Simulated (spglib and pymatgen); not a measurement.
## LiNiO$_{2}$: one structure

An unreduced description of a crystal follows.

```xyz
4
Lattice="2.8573 0.0000 0.0000 0.0000 0.0000 14.0616 -1.4287 -0.8248 -4.6872" Properties=species:S:1:pos:R:3 pbc="T T T"
Li     1.7662    -0.5077     7.4423
Ni     1.7662    -0.5077     0.4115
O      1.7662    -0.5077     4.0537
O      1.7662    -0.5077    10.8308
```

**Question.** Determine the space group and list the independent atoms.

**Answer.** Trigonal, point group -3m, Pearson symbol hR4; the primitive cell holds 4 atoms. Sites, in one of the equivalent choices of origin:

Space group R-3m, hexagonal axes (No. 166); a = b = 2.857 Å, c = 14.062 Å, α = β = 90.00°, γ = 120.00°

```json
[
 {"atom": "Li", "site": "3a", "symmetry": "-3m", "x": "0.0000", "y": "0.0000", "z": "0.0000"},
 {"atom": "Ni", "site": "3b", "symmetry": "-3m", "x": "0.0000", "y": "0.0000", "z": "0.5000"},
 {"atom": "O", "site": "6c", "symmetry": "3m", "x": "0.0000", "y": "0.0000", "z": "0.2410"}
]
```

Coordinates from mp-25411 of the Materials Project (computed, not measured). Analysis: spglib and pymatgen, 0.01 Å.
